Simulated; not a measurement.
# Mg on Ir(100): change of the work function, part 2 of 5

Aim: the work function of Ir(100) at several coverages of Mg (hollow site), and the dipole that each adsorbate carries.

Plane-wave DFT, r2SCAN, built-in PAW (the session's first sound run).

So far, work function, upper face (eV): step 2 (the clean slab) 5.63.

### Step 3. Adsorbate added, k-mesh 6×6×1, coverage 0.25 ML

System of this step: Mg/Ir(100). The cell holds 17 atoms: 16 Ir and 1 Mg. Its edges and angles: a = 5.431 Å, b = 5.431 Å, c = 25.941 Å, α = 90.0°, β = 90.0°, γ = 90.0°. Vacuum lies along c.

The clean slab as it ended is repeated in the plane and the adsorbate is set on one face; the cell's size fixes the coverage, and the k-mesh shrinks with it to keep the sampling density about even. Adsorbate and upper layers relax, since the dipole depends on the height.

The input, input.yaml:

```yaml
crystal:
  lattice:
    - [5.4305800796, 0.0, 0.0]
    - [0.0, 5.4305800796, 0.0]
    - [0.0, 0.0, 25.9407319992]
  atoms:
    - { symbol: Ir, position: [0.25, 0.25, 0.34694472] }
    - { symbol: Ir, position: [0.0, 0.0, 0.4209595936] }
    - { symbol: Ir, position: [0.25, 0.25, 0.4957691524] }
    - { symbol: Ir, position: [0.0, 0.0, 0.5661597289] }
    - { symbol: Ir, position: [0.25, 0.75, 0.34694472] }
    - { symbol: Ir, position: [0.0, 0.5, 0.4209595936] }
    - { symbol: Ir, position: [0.25, 0.75, 0.4957691524] }
    - { symbol: Ir, position: [0.0, 0.5, 0.5661597289] }
    - { symbol: Ir, position: [0.75, 0.25, 0.34694472] }
    - { symbol: Ir, position: [0.5, 0.0, 0.4209595936] }
    - { symbol: Ir, position: [0.75, 0.25, 0.4957691524] }
    - { symbol: Ir, position: [0.5, 0.0, 0.5661597289] }
    - { symbol: Ir, position: [0.75, 0.75, 0.34694472] }
    - { symbol: Ir, position: [0.5, 0.5, 0.4209595936] }
    - { symbol: Ir, position: [0.75, 0.75, 0.4957691524] }
    - { symbol: Ir, position: [0.5, 0.5, 0.5661597289] }
    - { symbol: Mg, position: [0.25, 0.25, 0.65305528] }
kpoints:
  mp_grid: { grid: [6, 6, 1] }
hamiltonian:
  xc: r2scan
scf:
  occupations: { method: fermi_dirac, width: 0.1 }
  convergence: { dr2_threshold: 1.0e-08 }
efield:
  axis: 3
  dipole_correction: true
  ramp_position: 0.97
  ramp_width: 0.06
relax:
  f_tol: 0.02
  max_steps: 60
  constraints: [{ sites: [0, 1, 4, 5, 8, 9, 12, 13] }]
output:
  bader: true
  dos: { projected: true, e_range: [-8, 4] }
  write_potential: true
  write_density: true
  volumetric_format: npy
  elf: true
```

Launch:

```console
dft run input.yaml --threads 4 --pin off --max-ram 12288MiB --backend cpu --events-out ev --progress --plain --runs-dir out
```

Numbers of over 12 decimals in the logs are rounded to 6 here.

Log:

```text
[...]
Crystal: 17 atoms, lattice volume = 765.023 Å³
Basis set: ecut = 500 eV, 19399 PW (Γ), exchange–correlation on 160×160×768 points (64 copies of the dense FFT grid, shifted against one another)
Bands: 170, of which v1, the nominal top of the filled ones, is band 141 counted from 1 (140 counted from 0)
Symmetry: 8 space group operations
[...]
k-points: 10 of 36
[...]
SCF iter   1: F=—  HF=-193095.117323 eV  |F-HF|=—  |Δ(HF+E_count)|=         —  Δρ=8.19e-3  dr2=2.48e0  dr2_τ=4.92e-1  ethr=1.77e-3  p=0.377 e·Å  D=8.91e-2 V/Å  ΔV_dip=-2.31 eV  dr2_dipole=3.50e-1  V_vac-E_F(+/−)=3.12/5.44 eV  ⟨swp⟩=7.6  Hψ=7235  notcnv=0  defer=26
[...]
SCF iter  11: F=-193095.513765 eV  HF=-193095.513765 eV  |F-HF|=1.75e-9  |Δ(HF+E_count)|=   3.18e-8  Δρ=5.25e-7  dr2=4.93e-9  dr2_τ=6.73e-10  ethr=3.55e-12  p=0.435 e·Å  D=1.03e-1 V/Å  ΔV_dip=-2.67 eV  dr2_dipole=3.99e-10  V_vac-E_F(+/−)=2.98/5.65 eV  ⟨swp⟩=21.0  Hψ=13392  notcnv=0
SCF 1 converged in 11 iterations: F = -193095.513765 eV  dr2 = 4.93e-9
[...]
relax step   1: F+E_penalty+E_count = -193095.51376484 eV  Δ(F+E_penalty+E_count) = +0.000e0 eV  max|allowed force component| = 2.020e0 eV/Å  Δτ_max = 0.0000 Å  (11 SCF iters, accepted)
[...]
SCF iter  11: F=-193095.909819 eV  HF=-193095.909819 eV  |F-HF|=4.05e-9  |Δ(HF+E_count)|=   5.79e-9  Δρ=3.33e-7  dr2=1.42e-9  dr2_τ=1.09e-10  ethr=1.00e-12  p=0.443 e·Å  D=1.05e-1 V/Å  ΔV_dip=-2.72 eV  dr2_dipole=3.37e-11  V_vac-E_F(+/−)=2.94/5.66 eV  ⟨swp⟩=17.7  Hψ=12453  notcnv=0
SCF 2 converged in 11 iterations: F = -193095.909819 eV  dr2 = 1.42e-9
relax step   2: F+E_penalty+E_count = -193095.90981882 eV  Δ(F+E_penalty+E_count) = -3.961e-1 eV  max|allowed force component| = 1.214e0 eV/Å  Δτ_max = 0.1949 Å  (11 SCF iters, accepted)
SCF iter   1: F=—  HF=-193095.771423 eV  |F-HF|=—  |Δ(HF+E_count)|=         —  Δρ=2.72e-3  dr2=3.22e-1  dr2_τ=2.29e-1  ethr=2.34e-3  p=0.443 e·Å  D=1.05e-1 V/Å  ΔV_dip=-2.72 eV  dr2_dipole=7.00e-2  V_vac-E_F(+/−)=2.96/5.68 eV  ⟨swp⟩=4.8  Hψ=3825  notcnv=0  defer=36
[...]
SCF iter  10: F=-193096.037228 eV  HF=-193096.037228 eV  |F-HF|=2.10e-9  |Δ(HF+E_count)|=   1.49e-8  Δρ=4.52e-7  dr2=4.14e-9  dr2_τ=3.28e-10  ethr=3.55e-12  p=0.420 e·Å  D=9.92e-2 V/Å  ΔV_dip=-2.57 eV  dr2_dipole=3.60e-13  V_vac-E_F(+/−)=3.09/5.67 eV  ⟨swp⟩=17.2  Hψ=12800  notcnv=0
SCF 3 converged in 10 iterations: F = -193096.037228 eV  dr2 = 4.14e-9
relax step   3: F+E_penalty+E_count = -193096.03722751 eV  Δ(F+E_penalty+E_count) = -1.274e-1 eV  max|allowed force component| = 1.429e-1 eV/Å  Δτ_max = 0.1989 Å  (10 SCF iters, accepted)
[...]
relax step   4: F+E_penalty+E_count = -193096.04627846 eV  Δ(F+E_penalty+E_count) = -9.051e-3 eV  max|allowed force component| = 8.151e-2 eV/Å  Δτ_max = 0.0245 Å  (10 SCF iters, accepted)
[...]
relax step   5: F+E_penalty+E_count = -193096.04818172 eV  Δ(F+E_penalty+E_count) = -1.903e-3 eV  max|allowed force component| = 2.737e-2 eV/Å  Δτ_max = 0.0145 Å  (8 SCF iters, accepted)
SCF iter   1: F=—  HF=-193096.047600 eV  |F-HF|=—  |Δ(HF+E_count)|=         —  Δρ=9.00e-5  dr2=7.10e-5  dr2_τ=2.01e-3  ethr=6.73e-7  p=0.417 e·Å  D=9.86e-2 V/Å  ΔV_dip=-2.56 eV  dr2_dipole=1.25e-7  V_vac-E_F(+/−)=3.11/5.66 eV  ⟨swp⟩=2.0  Hψ=2775  notcnv=0
[...]
SCF iter   7: F=-193096.048236 eV  HF=-193096.048236 eV  |F-HF|=2.18e-9  |Δ(HF+E_count)|=   2.10e-9  Δρ=2.79e-7  dr2=1.65e-9  dr2_τ=2.35e-10  ethr=3.55e-12  p=0.417 e·Å  D=9.85e-2 V/Å  ΔV_dip=-2.56 eV  dr2_dipole=1.19e-11  V_vac-E_F(+/−)=3.11/5.66 eV  ⟨swp⟩=12.4  Hψ=12400  notcnv=0
SCF 6 converged in 7 iterations: F = -193096.048236 eV  dr2 = 1.65e-9
relax step   6: F+E_penalty+E_count = -193096.04823609 eV  Δ(F+E_penalty+E_count) = -5.437e-5 eV  max|allowed force component| = 1.033e-3 eV/Å  Δτ_max = 0.0016 Å  (7 SCF iters, accepted)
NSCF: frozen V_eff on 10 k-points
[...]
SCF iter   3: F=-193096.048236 eV  HF=-193096.048236 eV  |F-HF|=1.37e-9  |Δ(HF+E_count)|=  6.11e-10  Δρ=7.47e-8  dr2=1.34e-10  dr2_τ=5.84e-12  ethr=1.00e-12  p=0.417 e·Å  D=9.85e-2 V/Å  ΔV_dip=-2.56 eV  dr2_dipole=4.49e-13  V_vac-E_F(+/−)=3.11/5.66 eV  ⟨swp⟩=7.1  Hψ=10433  notcnv=0
SCF 7 converged in 3 iterations: F = -193096.048236 eV  dr2 = 1.34e-10
[...]
SCF converged after 3 iterations
an eigenvalue changed by more than its tolerance at an iteration that met the thresholds in force, so the SCF went on 1 time: the last check found none over its tolerance
Free energy (F): -193096.048236 eV
[...]
Internal energy: -193095.347774 eV  (E = F + TS)
E sigma→0 (E₀):  -193095.698005 eV
Entropy (-TS):   -0.700462 eV (-41.204 meV/atom)
Fermi energy:    4.690257 eV
Dipole field:    D = 0.098530 V/Å  (p = 0.416563 e·Å, saw-weighted, corrected)
Work function:   Φ+ = 3.1064 eV   Φ− = 5.6623 eV
[...]
--- Forces (eV/Å), atoms counted from 1 ---
  atom   1  Ir     0.00000000    -0.00000000     1.01354925
  atom   2  Ir     0.07026069     0.07026069    -1.03774684
  atom   3  Ir    -0.00000000     0.00000000    -0.00096971
  atom   4  Ir    -0.00077353    -0.00077353     0.00017365
  atom   5  Ir     0.00000000     0.00000000     1.04292246
  atom   6  Ir     0.07026069    -0.07026069    -1.03774684
  atom   7  Ir    -0.00000000     0.00000000     0.00102929
  atom   8  Ir    -0.00077353     0.00077353     0.00017365
  atom   9  Ir     0.00000000     0.00000000     1.04292246
  atom  10  Ir    -0.07026069     0.07026069    -1.03774684
  atom  11  Ir     0.00000000    -0.00000000     0.00102929
  atom  12  Ir     0.00077353    -0.00077353     0.00017365
  atom  13  Ir     0.00000000     0.00000000     1.05006576
  atom  14  Ir    -0.07026069    -0.07026069    -1.03774684
  atom  15  Ir     0.00000000     0.00000000     0.00029028
  atom  16  Ir     0.00077353     0.00077353     0.00017365
  atom  17  Mg    -0.00000000     0.00000000    -0.00052457
  max |Σ_I F_I| component: 2.17e-5 eV/Å
--- Band table (eV; the first three rows and the last of 10) ---
  k-point 0: bands = [... 137 lower, 4.7241, 5.1058, 5.1939, 5.4492, 5.5069, 5.5069, 5.5222, 5.5469, ... 25 higher]
  k-point 1: bands = [... 137 lower, 4.9618, 4.9752, 5.0010, 5.0411, 5.0703, 5.2228, 5.2361, 5.3739, ... 25 higher]
  k-point 2: bands = [... 137 lower, 4.3760, 4.4776, 4.6510, 4.8404, 4.9231, 4.9255, 5.1079, 5.1152, ... 25 higher]
  k-point 9: bands = [... 137 lower, 3.4117, 3.4117, 3.4362, 4.1492, 4.1492, 4.1755, 4.3461, 4.3887, ... 25 higher]
--- Relaxed structure (6 steps of the walk, 6 accepted, 0 SCFs on fresh bases) ---
  F+E_penalty+E_count = -193096.04823609 eV   max|allowed force component| = 1.033e-3 eV/Å
  atoms:
    - { symbol: Ir, position: [0.250000, 0.250000, 0.34694472] }
    - { symbol: Ir, position: [0.0, 0.0, 0.4209595936] }
    - { symbol: Ir, position: [0.250000, 0.250000, 0.496799] }
    - { symbol: Ir, position: [-0.00281234, -0.00281234, 0.567147] }
    - { symbol: Ir, position: [0.250000, 0.75, 0.34694472] }
    - { symbol: Ir, position: [0.0, 0.500000, 0.4209595936] }
    - { symbol: Ir, position: [0.250000, 0.75, 0.496525] }
    - { symbol: Ir, position: [-0.00281234, 0.502812, 0.567147] }
    - { symbol: Ir, position: [0.75, 0.250000, 0.34694472] }
    - { symbol: Ir, position: [0.500000, 0.0, 0.4209595936] }
    - { symbol: Ir, position: [0.75, 0.250000, 0.496525] }
    - { symbol: Ir, position: [0.502812, -0.00281234, 0.567147] }
    - { symbol: Ir, position: [0.75, 0.75, 0.34694472] }
    - { symbol: Ir, position: [0.500000, 0.500000, 0.4209595936] }
    - { symbol: Ir, position: [0.75, 0.75, 0.494831] }
    - { symbol: Ir, position: [0.502812, 0.502812, 0.567147] }
    - { symbol: Mg, position: [0.250000, 0.250000, 0.636916] }
--- Bader charges: 17 sites ---
  site symbol  charge [e]  shift [e]
     0     Ir     -0.0660     0.0000
     1     Ir      0.0516     0.0000
     2     Ir      0.0640     0.0001
     3     Ir     -0.3877     0.0002
     4     Ir     -0.0607     0.0000
     5     Ir      0.0516     0.0000
     6     Ir      0.0514     0.0001
     7     Ir     -0.3877     0.0002
     8     Ir     -0.0607     0.0000
     9     Ir      0.0516     0.0000
    10     Ir      0.0514     0.0001
    11     Ir     -0.3877     0.0002
    12     Ir     -0.0628     0.0000
    13     Ir      0.0516     0.0000
    14     Ir      0.0292     0.0000
    15     Ir     -0.3877     0.0002
    16     Mg      1.3986     0.0011
  estimated error of the sums over rays = 5.1e-4 e
```

Elapsed: 11 min, on 4 threads of Intel Xeon Platinum 8259CL at 2.50GHz (Skylake/Cascade Lake), shared host; peak memory 5.4 GiB; 42 min of CPU time.

Relaxation path:

| step | energy less that of the first step (eV) | largest force component (eV/Å) |
| --- | --- | --- |
| 1 | 0.0000 | 2.0202 |
| 2 | -0.3961 | 1.2135 |
| 3 | -0.5235 | 0.1429 |
| 4 | -0.5325 | 0.0815 |
| 5 | -0.5344 | 0.0274 |
| 6 | -0.5345 | 0.0010 |

The run keeps the 8 symmetry operations that it works with, so distortions that break them were not tested.

The atoms that moved most (Å):

| atom | dx | dy | dz | length |
| --- | --- | --- | --- | --- |
| Mg17 | 0.000 | 0.000 | -0.419 | 0.419 |
| Ir16 | 0.015 | 0.015 | 0.026 | 0.034 |
| Ir12 | 0.015 | -0.015 | 0.026 | 0.034 |
| Ir8 | -0.015 | 0.015 | 0.026 | 0.034 |
| Ir4 | -0.015 | -0.015 | 0.026 | 0.034 |
| Ir3 | 0.000 | 0.000 | 0.027 | 0.027 |
| Ir15 | 0.000 | 0.000 | -0.024 | 0.024 |
| Ir11 | 0.000 | 0.000 | 0.020 | 0.020 |

The relaxed structure:

```
Ir Mg
1.0
     5.43058    0.00000    0.00000
     0.00000    5.43058    0.00000
     0.00000    0.00000   25.94073
Ir Mg
16 1
Cartesian
  1.3576 1.3576 9.0000
  0.0000 0.0000 10.9200
  1.3576 1.3576 12.8873
  -0.0153 -0.0153 14.7122
  1.3576 4.0729 9.0000
  0.0000 2.7153 10.9200
  1.3576 4.0729 12.8802
  -0.0153 2.7306 14.7122
  4.0729 1.3576 9.0000
  2.7153 0.0000 10.9200
  4.0729 1.3576 12.8802
  2.7306 -0.0153 14.7122
  4.0729 4.0729 9.0000
  2.7153 2.7153 10.9200
  4.0729 4.0729 12.8363
  2.7306 2.7306 14.7122
  1.3576 1.3576 16.5221
```

Numbers from this step:

* energy at zero smearing: -193095.6980 eV
* work function, upper face: 3.106 eV
* work function, lower face: 5.662 eV
* dipole along the normal: 0.4166 e·Å
* step between the vacuum levels: -2.556 eV

Running mean over 1.92 Å of the planar mean; the ramp of the sawtooth is left out. The electron's electrostatic potential energy less the Fermi level by z:

| z (Å) | electron's electrostatic potential energy less the Fermi level (eV) |
| --- | --- |
| 3.5 | 5.66 |
| 4.0 | 5.66 |
| 4.5 | 5.66 |
| 5.0 | 5.66 |
| 5.5 | 5.65 |
| 6.0 | 5.61 |
| 6.5 | 5.46 |
| 7.0 | 4.86 |
| 7.5 | 2.37 |
| 8.0 | -3.31 |
| 8.5 | -9.28 |
| 9.0 | -12.1 |
| 9.5 | -12.7 |
| 10.0 | -12.9 |
| 10.5 | -13.0 |
| 11.0 | -13.1 |
| 11.5 | -13.0 |
| 12.0 | -12.9 |
| 12.5 | -13.1 |
| 13.0 | -13.5 |
| 13.5 | -14.0 |
| 14.0 | -13.9 |
| 14.5 | -13.0 |
| 15.0 | -11.4 |
| 15.5 | -7.41 |
| 16.0 | -2.34 |
| 16.5 | 0.733 |
| 17.0 | 1.42 |
| 17.5 | 2.07 |
| 18.0 | 2.73 |
| 18.5 | 2.97 |
| 19.0 | 3.06 |
| 19.5 | 3.09 |
| 20.0 | 3.10 |
| 20.5 | 3.10 |
| 21.0 | 3.11 |
| 21.5 | 3.11 |
| 22.0 | 3.11 |
| 22.5 | 3.11 |

The density of states has structure finer than the step of the table below, so its rows give means over 0.25 eV, whole bins alone (the curve runs from -8 to 1.98 eV). Peaks (eV: height): -3.640: 33.2, -3.580: 46.4, -3.520: 43.3, -3.400: 37.7, -3.190: 62.5, -2.920: 51.2, -2.050: 40.0.

The density of states by energy, zero at the Fermi level; means over each step:

| energy (eV) | density of states (states/eV a cell) |
| --- | --- |
| -7.75 | 7.30 |
| -7.50 | 10.8 |
| -7.25 | 10.00 |
| -7.00 | 16.1 |
| -6.75 | 16.3 |
| -6.50 | 17.4 |
| -6.25 | 17.6 |
| -6.00 | 16.5 |
| -5.75 | 15.2 |
| -5.50 | 16.4 |
| -5.25 | 14.6 |
| -5.00 | 15.3 |
| -4.75 | 14.1 |
| -4.50 | 20.2 |
| -4.25 | 17.6 |
| -4.00 | 17.6 |
| -3.75 | 18.4 |
| -3.50 | 31.6 |
| -3.25 | 26.0 |
| -3.00 | 20.7 |
| -2.75 | 11.0 |
| -2.50 | 15.7 |
| -2.25 | 25.0 |
| -2.00 | 26.6 |
| -1.75 | 16.3 |
| -1.50 | 21.0 |
| -1.25 | 21.6 |
| -1.00 | 20.5 |
| -0.75 | 19.4 |
| -0.50 | 18.5 |
| -0.25 | 20.6 |
| 0.00 | 21.8 |
| 0.25 | 18.7 |
| 0.50 | 15.6 |
| 0.75 | 17.2 |
| 1.00 | 23.5 |
| 1.25 | 15.2 |
| 1.50 | 10.8 |
| 1.75 | 7.94 |

Projected DOS per atom over height of the atomic layer and energy from the Fermi level. Layers: Ir4 Ir4 Ir4 Ir4 Mg from below.

Ten even steps from '_' (0.02 states/eV) to '@' (1.85 states/eV), each cell a mean:
```
::....::::
--======::
++####++..
**++++==..
@@++++##__
%%++==**__
%%====##__
##++++%%..
@@++==##__
@@++==@@__
**::--%%..
######%%..
**##%%##__
==**++**__
****++==__
==++====__
==++++==__
==**++==__
--####==__
::**%%--__
..==++::__
__----..__
```
Columns: height of the atomic layer (Å) from 9 to 16.5; rows upwards: energy from the Fermi level (eV) from -7.96 to 1.95.

Valence density in the ca plane at fractional y = 0.250, with atoms of Ir and Mg within 0.2 Å of it. It is the smooth field of the valence electrons, not physical close to the nuclei.

Ten steps, logarithmic in the rise over the least value, from '0' (0 e/Å³) to '9' (22 e/Å³), each cell a mean:
```
01223221222122332222211000000000000000000000
02456432111224654221110000000000000000000000
13677742111246776321100000000000000000000000
13678742111247886321100000000000000000000000
12577632111236775311110000000000000000000000
01344322121123443222111000000000000000000000
01122211222112222222211100000000000000000000
01223221222122332222211100000000000000000000
02456432111224654211111133100000000000000000
13677742111246776311111588400000000000000000
13678742111247886321111699500000000000000000
12577632111236775311111366200000000000000000
01344322121123443222211111000000000000000000
01122211222112222222221100000000000000000000
```
Columns run along c (16.0 Å, from fractional 0.29 to 0.91 of the cell), rows up along a (5.4 Å). Atoms in or near the plane, at fractional coordinates: Ir at (0.35, 0.25), Ir at (0.50, 0.25), Ir at (0.35, 0.75), Ir at (0.50, 0.75), Mg at (0.64, 0.25).

ELF in the ca plane at fractional y = 0.250, with atoms of Ir and Mg within 0.2 Å of it. It is the smooth field of the valence electrons, not physical close to the nuclei.

Values, 8 rows by 16 columns, each cell a mean:
```
0.29 0.40 0.28 0.30 0.30 0.38 0.29 0.35 0.39 0.34 0.18 0.04 0.00 0.00 0.00 0.00
0.39 0.58 0.39 0.17 0.42 0.58 0.33 0.19 0.16 0.08 0.03 0.01 0.00 0.00 0.00 0.00
0.35 0.59 0.36 0.21 0.37 0.58 0.31 0.23 0.21 0.13 0.05 0.01 0.00 0.00 0.00 0.00
0.31 0.35 0.28 0.32 0.30 0.33 0.29 0.38 0.45 0.39 0.26 0.06 0.01 0.00 0.00 0.00
0.29 0.40 0.29 0.30 0.29 0.38 0.28 0.37 0.28 0.12 0.35 0.19 0.02 0.00 0.00 0.00
0.39 0.58 0.39 0.17 0.42 0.58 0.33 0.21 0.23 0.28 0.24 0.27 0.04 0.00 0.00 0.00
0.35 0.59 0.36 0.21 0.37 0.58 0.31 0.26 0.21 0.24 0.26 0.26 0.03 0.00 0.00 0.00
0.31 0.35 0.28 0.32 0.30 0.33 0.29 0.39 0.37 0.20 0.36 0.16 0.02 0.00 0.00 0.00
```
Columns run along c (16.0 Å, from fractional 0.29 to 0.91 of the cell), rows up along a (5.4 Å). Atoms in or near the plane, at fractional coordinates: Ir at (0.35, 0.25), Ir at (0.50, 0.25), Ir at (0.35, 0.75), Ir at (0.50, 0.75), Mg at (0.64, 0.25).

Electrostatic potential energy in the ca plane at fractional y = 0.250, with atoms of Ir and Mg within 0.2 Å of it. With pseudopotentials it is smooth inside the atoms' cores, unlike the true potential.

Values in eV, 8 rows by 16 columns, each cell a mean:
```
  3 -16   1   4   0 -16   2   6   9   8   8   8   8   9   9   9
-11 -59 -13   6 -18 -59  -8   8   9   9   9   9   9   9   9   9
 -7 -52  -9   6 -13 -51  -5   8   9   9   9   8   8   9   9   9
  6  -5   3   3   3  -5   4   5   8   7   8   8   8   9   9   9
  3 -16   1   4   0 -16   2   5   0  -2   5   8   8   9   9   9
-11 -59 -13   7 -18 -59  -8   6 -27 -35   3   7   8   9   9   9
 -7 -52  -9   6 -13 -51  -5   6 -19 -26   4   7   8   9   9   9
  6  -5   3   3   3  -5   4   5   4   2   6   8   8   9   9   9
```
Columns run along c (16.0 Å, from fractional 0.29 to 0.91 of the cell; values clipped at the 3rd and 97th percentile), rows up along a (5.4 Å). Atoms in or near the plane, at fractional coordinates: Ir at (0.35, 0.25), Ir at (0.50, 0.25), Ir at (0.35, 0.75), Ir at (0.50, 0.75), Mg at (0.64, 0.25).

The relaxation took 6 steps and lowered the energy by 0.53 eV; the largest force on the free atoms ends at 0.0010 eV/Å.

By hand: a sheet of dipoles makes a step −p/(ε₀A) in the electron's potential. With e/ε₀ = 180.95 V·Å, p = 0.4166 e·Å and A = 29.49 Å², that is −180.95 × (0.4166) / 29.49 = -2.556 eV, and the two vacuum levels of the run differ by -2.556 eV.

The covered face has 3.11 eV, -2.53 eV against the clean one; the bare back face has moved by +0.02 eV, a measure of how thin the slab is.

(Part 2 of 5 ends here.)

[Logs are printed without paths, hosts, clocks, repeated set-up lines and the standing remarks that a program may print on its own settings, such as how far it seeks lower states.]

[Hosts, paths, dates, database ids (printed as entryN), source tags and the programs' standing remarks are cut or masked in the printed files.]

[Maps of the electrostatic potential energy from the program leave out the sawtooth potential of an applied field or a dipole correction, so their vacuum need not be flat; planar profiles and work functions include it.]

[The density of states shown here was stored with 400 of the rows of the run's finer table, so its peaks can read low, often by over a quarter, or be missed, and its means over a window can be off by a tenth or more.]
